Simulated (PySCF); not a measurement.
SMILES [SeH]C[SiH2]c1cccs1 (C5H8SSeSi), GFN2-xTB optimised geometry.

```
16

Se     4.14    -0.17    -0.02
C      2.23    -0.62    -0.05
Si     1.15     0.95     0.01
C     -0.63     0.39     0.00
C     -1.18    -0.86     0.00
C     -2.59    -0.86     0.00
C     -3.11     0.40     0.00
S     -1.88     1.60     0.00
H      4.10     0.73    -1.15
H      2.06    -1.24    -0.93
H      2.09    -1.25     0.84
H      1.43     1.76    -1.19
H      1.45     1.71     1.22
H     -0.59    -1.76     0.00
H     -3.20    -1.75     0.00
H     -4.14     0.70     0.00
```

Density from PBE0/def2-TZVP (PySCF) at that geometry.

Minimum of the electron density along straight lines between bonded atoms, close to the bond critical point (lines longer than 1.1 times the sum of covalent radii, or with two minima, are not listed):

| bond | length / Å | ρ at the minimum / e bohr⁻³ | ∇²ρ there / e bohr⁻⁵ | position (fraction from the first atom) |
|---|---|---|---|---|
| Se1–C2 | 1.964 | 0.143 | -0.14 | 0.52 |
| C2–Si3 | 1.905 | 0.115 | 0.17 | 0.61 |
| Si3–C4 | 1.869 | 0.118 | ? | 0.39 |
| C4–C5 | 1.365 | 0.328 | -0.95 | 0.51 |
| C5–C6 | 1.410 | 0.305 | ? | 0.50 |
| C6–C7 | 1.358 | 0.334 | -0.99 | 0.49 |
| C4–S8 | 1.735 | 0.209 | -0.40 | 0.47 |
| C7–S8 | 1.717 | 0.217 | ? | 0.48 |
| Se1–H9 | 1.446 | 0.184 | -0.33 | 0.62 |
| C2–H10 | 1.089 | 0.278 | -0.95 | 0.65 |
| C2–H11 | 1.089 | 0.276 | -0.93 | 0.65 |
| Si3–H12 | 1.470 | 0.124 | 0.17 | 0.49 |
| Si3–H13 | 1.465 | 0.126 | 0.18 | 0.49 |
| C5–H14 | 1.076 | 0.289 | -1.04 | 0.65 |
| C6–H15 | 1.075 | 0.288 | -1.04 | 0.65 |
| C7–H16 | 1.072 | 0.291 | -1.06 | 0.65 |

### Question
Complete the blanks.

### Answer

- Si3–C4, ∇²ρ there / e bohr⁻⁵: 0.24
- C5–C6, ∇²ρ there / e bohr⁻⁵: -0.87
- C7–S8, ∇²ρ there / e bohr⁻⁵: -0.45
